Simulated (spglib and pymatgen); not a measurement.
# Ti₄P₆PbO₂₄: a form to analyse

Space group R-3, hexagonal axes (No. 148); a = b = 8.446 Å, c = 22.957 Å, α = β = 90.00°, γ = 120.00°

```csv
atom,site,symmetry,x,y,z
Ti,6c,3.,0.0000,0.0000,0.1501
Ti,6c,3.,0.0000,0.0000,0.3546
P,18f,1,0.3823,0.0512,0.0815
Pb,3a,-3.,0.0000,0.0000,0.0000
O,18f,1,0.0064,0.1853,0.0919
O,18f,1,0.2157,0.1430,0.3021
O,18f,1,0.0650,0.2154,0.4000
O,18f,1,0.1772,0.1974,0.1947
```

Primitive lattice vectors (Å):
```
 4.2229   2.4381   7.6523
-4.2229   2.4381   7.6523
 0.0000  -4.8762   7.6523
```

Q: Give the reciprocal lattice vectors (with 2π) and the volume of the Brillouin zone.

A: rows in 1/Å:
```
 0.7439   0.4295   0.2737
-0.7439   0.4295   0.2737
 0.0000  -0.8590   0.2737
```

Zone volume 0.5247 Å⁻³.

Q: How many irreducible k-points remain of a Γ-centred 8×8×8 mesh, with time reversal?

A: 90 of 512.

Structure: Materials Project mp-554218, relaxed with DFT. (spglib and pymatgen; tolerance 0.01 Å.)
